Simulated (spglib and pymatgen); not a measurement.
Simulated powder pattern, Fe Kα, λ = 1.93735 Å (kinematic, ideal powder, no thermal factors, no anomalous dispersion; the 14 strongest lines at most, above 1 %, up to 2θ = 90°):

| 2θ (°) | I/Imax (%) |
|---|---|
| 16.42 | 36 |
| 28.64 | 100 |
| 37.24 | 32 |
| 40.95 | 39 |
| 44.40 | 18 |
| 47.65 | 39 |
| 50.74 | 23 |
| 61.98 | 14 |
| 67.16 | 36 |
| 69.67 | 22 |
| 72.15 | 11 |
| 77.00 | 13 |
| 84.11 | 12 |
| 88.79 | 6.7 |

### Question
Pick the candidate that matches the pattern.
A. VBiO4, Pbcn (No. 60), a = 5.1089 Å, b = 12.0557 Å, c = 5.3716 Å, α = β = γ = 90.00°
B. Na4WO5, P-1 (No. 2), a = 5.6232 Å, b = 5.6461 Å, c = 8.4161 Å, α = 101.42°, β = 109.17°, γ = 102.05°
C. NaTaO3, Cmcm (No. 63), a = 7.7255 Å, b = 7.8077 Å, c = 7.8203 Å, α = β = γ = 90.00°
D. Na3BiO3, I-43m (No. 217), a = b = c = 9.5927 Å, α = β = γ = 90.00°

### Answer
D, Na3BiO3, I-43m (No. 217), a = b = c = 9.5927 Å, α = β = γ = 90.00°

Other candidates: VBiO4, DFT-relaxed, Materials Project mp-540864; NaTaO3, DFT-relaxed, Materials Project mp-4699; Na4WO5, DFT-relaxed, Materials Project mp-19334.

The structure is the DFT-relaxed one (GGA, GGA+U or r2SCAN) of Materials Project entry mp-27914. Worked out with spglib and pymatgen to 0.01 Å.
